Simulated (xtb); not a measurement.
NaH, SMILES [NaH]. All values are semi-empirical tight-binding results from xtb (GFN2-xTB unless named), good for trends rather than for accurate numbers. Geometry: GFN2-xTB.

Optimised geometry:

Bonded distances (Å): Na1–H2 1.565.

For metal compounds this method's bond lengths and energies can be far off.

| Item | Value |
|---|---|
| point group as xtb finds it | C∞v |
| orbital gap | 3.93 eV |

Computed atomic charges:
charges (e) Na1 0.49, H2 -0.49.
